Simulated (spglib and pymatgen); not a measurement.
## B4C: a form to analyse

A powder of B4C is trigonal.

Simulated powder pattern, Cu Kα, λ = 1.54184 Å (kinematic, ideal powder, no thermal factors, no anomalous dispersion; the 18 strongest lines at most, above 1 %, up to 2θ = 90°):

| 2θ (°) | I/Imax (%) |
|---|---|
| 22.08 | 12 |
| 23.44 | 79 |
| 31.77 | 13 |
| 34.95 | 43 |
| 37.62 | 100 |
| 39.03 | 9.6 |
| 50.04 | 6.2 |
| 53.38 | 11 |
| 61.50 | 9.6 |
| 63.47 | 17 |
| 64.63 | 14 |
| 66.38 | 16 |
| 69.96 | 11 |
| 70.89 | 9.5 |
| 71.45 | 13 |
| 75.10 | 5.9 |
| 75.45 | 8.6 |
| 80.31 | 4.7 |

**Question.** Assign Miller indices and find the cell.

**Answer.** Centring R, a = b = 5.634 Å, c = 12.077 Å, α = β = 90.00°, γ = 120.00°. Lines: 22.08° (0003), 23.44° (0 1 -1 2), 31.77° (1 1 -2 0), 34.95° (1 0 -1 4), 37.62° (0 2 -2 1), 39.03° (1 1 -2 3), 50.04° (2 1 -3 1), 53.38° (2 0 -2 5), 61.50° (0 3 -3 3)+(3 0 -3 3), 63.47° (1 2 -3 5), 64.63° (0 1 -1 8), 66.38° (2 2 -4 0), 69.96° (1 3 -4 1), 70.89° (2 2 -4 3), 71.45° (3 1 -4 2), 75.10° (0 3 -3 6)+(3 0 -3 6), 75.45° (2 1 -3 7), 80.31° (0 4 -4 2). The structure behind the pattern has space group R-3m, hexagonal axes (No. 166); the lines alone need not fix it.

Coordinates from mp-696746 of the Materials Project (computed, not measured). Analysis: spglib and pymatgen, 0.01 Å.
